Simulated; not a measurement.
Some atoms of an NVE trajectory of SiC (zinc blende; 3C polytype), cell Si32C32, with the crystal as the starting point, above the temperature where the real material changes phase or loses its order [in the run: it stayed crystalline; mean temperature 2708 K (target 2760 K); density 3.00 g/cm³, volume +7 % from the start crystal's; mean pressure -0.7 GPa against a target of 0]; time step 1.0 fs, velocity Verlet. Method: PBE (plane waves, PAW). On the run's last frame a denser k-mesh moved the forces by 0.074 eV/Å rms, the static pressure by 0.05 GPa and the free energy by -56 meV/atom, which is about how far such values are converged.

| atom | mass (u) | x y z (Å) | v (Å/fs) | F (eV/Å) |
|---|---|---|---|---|
| Si5 | 28.085 | -0.68356 0.48646 0.02597 | 0.000397 -0.011321 -0.000838 | 2.3663 -0.2833 -0.8357 |
| Si7 | 28.085 | 1.81630 0.54341 2.14012 | 0.007809 -0.004679 -0.000549 | 0.2311 -0.6292 0.2342 |
| Si15 | 28.085 | 1.93126 0.70985 6.59558 | -0.007243 -0.000424 -0.008042 | -0.5564 -0.6255 0.0870 |
| C25 | 12.011 | 0.78663 6.07622 7.66792 | 0.000997 0.014439 0.001354 | 1.0885 -0.0287 2.6059 |
| C27 | 12.011 | 2.97508 6.25074 5.68864 | -0.009141 -0.014130 -0.003828 | 0.2025 -1.4533 -1.0980 |
| C34 | 12.011 | 5.17107 4.08227 1.07124 | -0.001560 -0.011382 0.004921 | 1.3483 -0.0219 -1.8871 |
| Si40 | 28.085 | 6.56359 2.91216 0.12797 | -0.006917 -0.014107 -0.020359 | -3.1762 0.8462 -1.1566 |
| Si48 | 28.085 | 6.06930 2.77750 4.49543 | 0.006926 -0.002716 0.000461 | 3.3124 0.7461 -0.9875 |

Give their positions one step later.

x' = x + vΔt + FΔt²/(2m), with 1 eV/(Å·u) = 0.0096485 Å/fs².
| atom | x' y' z' (Å) |
|---|---|
| Si5 | -0.68276 0.47509 0.02499 |
| Si7 | 1.82415 0.53863 2.13961 |
| Si15 | 1.92392 0.70931 6.58755 |
| C25 | 0.78807 6.09065 7.67032 |
| C27 | 2.96602 6.23602 5.68437 |
| C34 | 5.17005 4.07088 1.07540 |
| Si40 | 6.55612 2.89820 0.10742 |
| Si48 | 6.07680 2.77491 4.49573 |
